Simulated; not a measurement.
Input and output of a self-consistent single point for ZnPS3 (C2/m, 10 atoms in the cell) (unnamed code).

Computed with PBE0, default PAW files made with PBE (plane waves; the unnamed code).

```xyz
10
Lattice="2.9931 -5.1838 0.0000 2.9931 5.1838 0.0000 -1.9775 0.0000 7.1951" Properties=species:S:1:pos:R:3 pbc="T T T"
Zn     2.9931    -1.7310     0.0000
Zn     2.9931     1.7310     0.0000
P      4.0077     0.0000     6.0941
P      0.0010     0.0000     1.1010
S      3.0240     1.7050     5.5848
S      0.9847    -1.7050     1.6103
S      0.9847     1.7050     1.6103
S      3.0240    -1.7050     5.5848
S      4.0177     0.0000     1.6088
S     -0.0090     0.0000     5.5863
```

Reference input (self-consistent single point, DFT, PBE0, plane waves, default PAW files made with PBE): basis.ecutwfc = 30.9 Ry; kpoints.mp_grid.grid = 3 3 2; hamiltonian.xc = pbe0; hamiltonian.pseudopotentials = {kind: paw} (the program's default PAW files); scf.occupations.method = fermi_dirac; scf.occupations.width = 0.0037 Ry. This run's input differs from it in these lines:

Input for the unnamed code:
```diff
@@ -20,3 +20,3 @@
 kpoints:
-  mp_grid: { grid: [3, 3, 2] }
+  mp_grid: { grid: [3, 3, 2], shift: [0.0, 0.0, 0.5] }
 hamiltonian:
```

The program printed (abridged):

```
   [... inner SCF lines left out ...]
SCF 1 stopped early in 3 iterations: F = -13565.887883 eV  dr2 = 3.60e-4
Functional: x = 0.75 pbe(κ = 0.804, μ = 0.2195149727645171) + 0.25 exact, c = pbe(β = 0.06672455060314922)
Exchange kernel: α = 0.2500, full range, Wigner–Seitz truncation, v(0) = 8717.8980 eV·Å³, q-mesh 3×3×2, nearest image of the exchange supercell L = 14.92 Å, …
SCF 2 stopped early in 7 iterations: F = -13572.012954 eV  dr2 = 1.09e-5
hybrid outer 1: dexx = +6.115e-2 eV, tail = 1.11e-4 eV
Exchange kernel: α = 0.2500, full range, Wigner–Seitz truncation, v(0) = 8717.8980 eV·Å³, q-mesh 3×3×2, nearest image of the exchange supercell L = 14.92 Å, …
SCF 3 converged in 6 iterations: F = -13572.011655 eV  dr2 = 6.22e-10
hybrid outer 2: dexx = +4.274e-6 eV, tail = 4.91e-8 eV, Δε = 3.78e-3 eV (about 1.00e-4 eV left of the loop's levels), ΔF = 3.59e-3 eV/Å (tail 5.68e-4)
hybrid SCF converged: 2 outer / 13 inner (+3 warm-up), last move |dexx| = 4.27e-6 eV, tail = 4.91e-8 eV
Stability not checked (fock_operator)
Free energy (F): -13572.011655 eV
Frozen-core exchange: fock
Internal energy: -13572.011655 eV  (E = F + TS)
E sigma→0 (E₀):  -13572.011655 eV
Fermi energy:    5.353374 eV
--- Forces (eV/Å), atoms counted from 1 ---
  atom   1  Zn    -0.00000000     0.00103574     0.00000000
  atom   2  Zn     0.00000000    -0.00103574    -0.00000000
  atom   3  P     -0.00362519     0.00000000     0.16306499
  atom   4  P      0.00362519    -0.00000000    -0.16306499
   [... lines left out ...]
  atom  10  S     -0.13937173     0.00000000     0.08845637
--- Stress (GPa, compression-positive) ---
       -0.748169      -0.000000       0.009756
       -0.000000      -0.758736      -0.000000
        0.009755      -0.000000      -0.830616
  P = ⅓ Tr σ = -0.7792 GPa (-7.792 kbar)
  The stress holds the Pulay correction. Without it, at fixed plane waves, as pw.x and ABINIT print it: P = -0.8276 GPa
```

The run converged, with 16 iterations in all over 3 SCF loops. Against the reference run the free energy hardly moves (within 1 meV/atom), the pressure stays at -0.78 GPa, the largest force hardly changes (0.171 to 0.169 eV/Å) and the gap on the mesh goes from 3.859 to 4.036 eV.

The starting cell comes from a database of computed structures (which also holds hypothetical and non-ambient phases and stackings), without a prior relaxation at this level. Its lattice was rescaled by a random factor within 2.5 % of one. The unnamed code's pressure includes its estimate of the finite-basis (Pulay) stress. Another mesh or the band path of this cell gives a smaller gap, so this value is not converged in the mesh.

Cost on one core of a shared machine: roughly 2 min.
